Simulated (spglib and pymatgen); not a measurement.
Simulated powder pattern, Cu Kα1, λ = 1.54056 Å (kinematic, ideal powder, no thermal factors, no anomalous dispersion; the 14 strongest lines at most, above 1 %, up to 2θ = 90°):

```csv
2θ (°),I/Imax (%)
26.56,7.0
33.60,47
37.91,49
40.31,100
44.06,29
49.59,5.7
52.18,11
54.69,4.7
56.52,5.6
65.74,14
68.47,44
70.09,15
82.56,21
87.11,5.4
```

Q: To which candidate does the pattern belong?
A) Ta3Cr3N, Fd-3m, origin choice 1 (No. 227), a = b = c = 11.4627 Å, α = β = γ = 90.00°
B) Ta4Ni2N, Fd-3m, origin choice 1 (No. 227), a = b = c = 11.6174 Å, α = β = γ = 90.00°
C) Li2Ta3N5, C2/m (No. 12), a = 9.8209 Å, b = 4.2019 Å, c = 9.6397 Å, α = γ = 90.00°, β = 91.02°
D) Ta2NiSe7, C2/m (No. 12), a = 14.6834 Å, b = 3.5150 Å, c = 18.6495 Å, α = γ = 90.00°, β = 107.78°

A: B, Ta4Ni2N, Fd-3m, origin choice 1 (No. 227), a = b = c = 11.6174 Å, α = β = γ = 90.00°

Other candidates: Ta2NiSe7, DFT-relaxed, Materials Project mp-541183; Ta3Cr3N, DFT-relaxed, Materials Project mp-1193113; Li2Ta3N5, DFT-relaxed, Materials Project mp-28523.

Structure: Materials Project mp-1192944, relaxed with DFT. By spglib and pymatgen, symprec 0.01 Å.
